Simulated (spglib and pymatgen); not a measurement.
## ErWClO$_{4}$: a form to analyse

```cif
data_Cl4Er4O16W4
_chemical_formula_sum 'Er4 W4 Cl4 O16'
_space_group_name_H-M_alt 'C2/m'
_space_group_IT_number 12
_space_group_name_Hall '-C 2y'
_cell_length_a 10.32898
_cell_length_b 7.32045
_cell_length_c 6.96404
_cell_angle_alpha 90.000
_cell_angle_beta 107.912
_cell_angle_gamma 90.000
loop_
_atom_site_label
_atom_site_type_symbol
_atom_site_symmetry_multiplicity
_atom_site_Wyckoff_symbol
_atom_site_fract_x
_atom_site_fract_y
_atom_site_fract_z
_atom_site_occupancy
Er1 Er 4 i 0.22243 0.00000 0.11936 1
W1 W 4 i 0.13706 0.50000 0.26557 1
Cl1 Cl 4 i 0.01133 0.00000 0.77291 1
O1 O 4 i 0.29553 0.00000 0.46367 1
O2 O 4 i 0.45306 0.00000 0.19273 1
O3 O 8 j 0.20093 0.30616 0.15548 1
```

### Question
Which lines does a powder of this crystal give with Cu Kα radiation (λ = 1.54184 Å)?

### Answer
Simulated powder pattern, Cu Kα, λ = 1.54184 Å (kinematic, ideal powder, no thermal factors, no anomalous dispersion; the 30 strongest lines at most, above 1 %, up to 2θ = 90°):

```tsv
2θ (°)	d (Å)	I/Imax (%)	hkl
13.36	6.627	35	(001)
15.09	5.871	23	(110)
18.05	4.914	39	(200)
18.89	4.699	15	(-2 0 1)
24.32	3.660	100	(020)
25.68	3.470	58	(201)
26.91	3.313	23	(002)
28.40	3.143	63	(-1 1 2)
29.11	3.068	59	(-3 1 1)
29.88	2.990	11	(310)
30.45	2.935	12	(220)
30.97	2.888	9.0	(-2 2 1)
34.29	2.615	43	(-3 1 2)
35.66	2.518	35	(221)
36.58	2.456	16	(022)
40.93	2.205	16	(-1 1 3)
43.02	2.103	12	(401)
45.39	1.998	23	(-1 3 2)
45.63	1.988	29	(-5 1 1)
45.87	1.978	22	(-3 3 1)
46.51	1.953	23	(113)
47.92	1.898	9.0	(510)
49.56	1.839	17	(-3 3 2)
49.83	1.830	17	(040)
50.03	1.823	11	(421)
56.88	1.619	12	(241)
58.55	1.577	15	(-5 3 1)
59.29	1.559	13	(133)
62.55	1.485	8.6	(-4 2 4)
64.74	1.440	11	(-6 2 3)
```

Coordinates from mp-1103556 of the Materials Project (computed, not measured). Worked out with spglib and pymatgen to 0.01 Å.
